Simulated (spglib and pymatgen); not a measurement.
```cif
data_Cl18Te2W2
_chemical_formula_sum 'Te2 W2 Cl18'
_space_group_name_H-M_alt 'P-1'
_space_group_IT_number 2
_space_group_name_Hall '-P 1'
_cell_length_a 6.49752
_cell_length_b 9.34382
_cell_length_c 11.38863
_cell_angle_alpha 73.268
_cell_angle_beta 74.013
_cell_angle_gamma 88.479
loop_
_atom_site_label
_atom_site_type_symbol
_atom_site_symmetry_multiplicity
_atom_site_Wyckoff_symbol
_atom_site_fract_x
_atom_site_fract_y
_atom_site_fract_z
_atom_site_occupancy
Te1 Te 2 i 0.12490 0.66090 0.16760 1
W1 W 2 i 0.57170 0.26100 0.29500 1
Cl1 Cl 2 i 0.92610 0.38330 0.17720 1
Cl2 Cl 2 i 0.43780 0.50710 0.29600 1
Cl3 Cl 2 i 0.64870 0.25040 0.47800 1
Cl4 Cl 2 i 0.23730 0.14790 0.39540 1
Cl5 Cl 2 i 0.09360 0.36790 0.62860 1
Cl6 Cl 2 i 0.50610 0.31100 0.09380 1
Cl7 Cl 2 i 0.11370 0.20340 0.93460 1
Cl8 Cl 2 i 0.30820 0.87600 0.16230 1
Cl9 Cl 2 i 0.71590 0.04080 0.27640 1
```

Compute the powder pattern for Fe Kα radiation (λ = 1.93735 Å).

Simulated powder pattern, Fe Kα, λ = 1.93735 Å (kinematic, ideal powder, no thermal factors, no anomalous dispersion; the 30 strongest lines at most, above 1 %, up to 2θ = 90°):

| 2θ (°) | d (Å) | I/Imax (%) | hkl |
|---|---|---|---|
| 12.45 | 8.933 | 33 | (010) |
| 13.81 | 8.056 | 50 | (011) |
| 17.87 | 6.236 | 17 | (100) |
| 18.07 | 6.170 | 25 | (101) |
| 20.76 | 5.375 | 100 | (111) |
| 21.24 | 5.257 | 54 | (1 -1 0) |
| 21.32 | 5.236 | 75 | (002) |
| 21.34 | 5.232 | 84 | (012) |
| 22.43 | 4.981 | 17 | (110) |
| 23.17 | 4.823 | 65 | (1 -1 1) |
| 24.41 | 4.582 | 30 | (-1 1 1) |
| 25.05 | 4.467 | 65 | (020) |
| 28.42 | 3.946 | 50 | (1 1 -1) |
| 29.27 | 3.834 | 57 | (121)+(1 -1 2) |
| 30.07 | 3.734 | 23 | (1 -2 0)+(0 -2 1) |
| 31.67 | 3.550 | 23 | (-1 0 2) |
| 32.23 | 3.490 | 33 | (103) |
| 36.25 | 3.113 | 19 | (031) |
| 39.13 | 2.893 | 24 | (210) |
| 40.39 | 2.806 | 24 | (114) |
| 41.09 | 2.760 | 40 | (-1 3 1)+(-2 1 1) |
| 51.34 | 2.236 | 19 | (2 2 -1) |
| 52.15 | 2.204 | 16 | (-1 0 4) |
| 52.71 | 2.182 | 19 | (141) |
| 52.83 | 2.178 | 29 | (105) |
| 53.10 | 2.167 | 20 | (2 -2 3) |
| 53.78 | 2.142 | 25 | (1 -4 0) |
| 62.53 | 1.866 | 16 | (324) |
| 63.07 | 1.852 | 17 | (-3 2 1) |
| 64.52 | 1.815 | 20 | (045) |

Coordinates from mp-669325 of the Materials Project (computed, not measured). Analysis: spglib and pymatgen, 0.01 Å.
